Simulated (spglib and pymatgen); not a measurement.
Space group I-42m (No. 121); a = b = 6.144 Å, c = 8.509 Å, α = β = γ = 90.00°

| atom | site | symmetry | x | y | z |
|---|---|---|---|---|---|
| K | 4d | -4.. | 0.0000 | 0.5000 | 0.2500 |
| K | 2b | -42m | 0.0000 | 0.0000 | 0.5000 |
| Cr | 2a | -42m | 0.0000 | 0.0000 | 0.0000 |
| O | 8i | ..m | 0.3311 | 0.3311 | 0.3916 |

Problem. List the strongest reflections for Cu Kα radiation (λ = 1.54184 Å).

Solution. Simulated powder pattern, Cu Kα, λ = 1.54184 Å (kinematic, ideal powder, no thermal factors, no anomalous dispersion; the 30 strongest lines at most, above 1 %, up to 2θ = 90°):

```json
[
 {"2θ (°)": "17.81", "d (Å)": "4.981", "I/Imax (%)": "16", "hkl": "(101)"},
 {"2θ (°)": "20.44", "d (Å)": "4.345", "I/Imax (%)": "3.2", "hkl": "(110)"},
 {"2θ (°)": "20.88", "d (Å)": "4.254", "I/Imax (%)": "1.3", "hkl": "(002)"},
 {"2θ (°)": "29.07", "d (Å)": "3.072", "I/Imax (%)": "29", "hkl": "(200)"},
 {"2θ (°)": "29.38", "d (Å)": "3.040", "I/Imax (%)": "100", "hkl": "(112)"},
 {"2θ (°)": "34.29", "d (Å)": "2.615", "I/Imax (%)": "3.7", "hkl": "(211)"},
 {"2θ (°)": "41.57", "d (Å)": "2.172", "I/Imax (%)": "19", "hkl": "(220)"},
 {"2θ (°)": "42.50", "d (Å)": "2.127", "I/Imax (%)": "3.3", "hkl": "(004)"},
 {"2θ (°)": "45.99", "d (Å)": "1.974", "I/Imax (%)": "3.3", "hkl": "(213)"},
 {"2θ (°)": "46.97", "d (Å)": "1.935", "I/Imax (%)": "1.6", "hkl": "(222)"},
 {"2θ (°)": "51.72", "d (Å)": "1.767", "I/Imax (%)": "29", "hkl": "(312)"},
 {"2θ (°)": "52.31", "d (Å)": "1.749", "I/Imax (%)": "20", "hkl": "(204)"},
 {"2θ (°)": "54.95", "d (Å)": "1.671", "I/Imax (%)": "1.2", "hkl": "(321)"},
 {"2θ (°)": "60.25", "d (Å)": "1.536", "I/Imax (%)": "3.3", "hkl": "(400)"},
 {"2θ (°)": "60.96", "d (Å)": "1.520", "I/Imax (%)": "7.4", "hkl": "(224)"},
 {"2θ (°)": "68.27", "d (Å)": "1.374", "I/Imax (%)": "6.9", "hkl": "(420)"},
 {"2θ (°)": "68.43", "d (Å)": "1.371", "I/Imax (%)": "6.7", "hkl": "(332)"},
 {"2θ (°)": "69.76", "d (Å)": "1.348", "I/Imax (%)": "5.3", "hkl": "(116)"},
 {"2θ (°)": "76.49", "d (Å)": "1.245", "I/Imax (%)": "5.3", "hkl": "(404)"},
 {"2θ (°)": "83.36", "d (Å)": "1.159", "I/Imax (%)": "7.1", "hkl": "(512)"},
 {"2θ (°)": "83.82", "d (Å)": "1.154", "I/Imax (%)": "5.8", "hkl": "(424)"},
 {"2θ (°)": "84.60", "d (Å)": "1.145", "I/Imax (%)": "7.5", "hkl": "(316)"}
]
```

Coordinates from mp-19414 of the Materials Project (computed, not measured). Analysis: spglib and pymatgen, 0.01 Å.
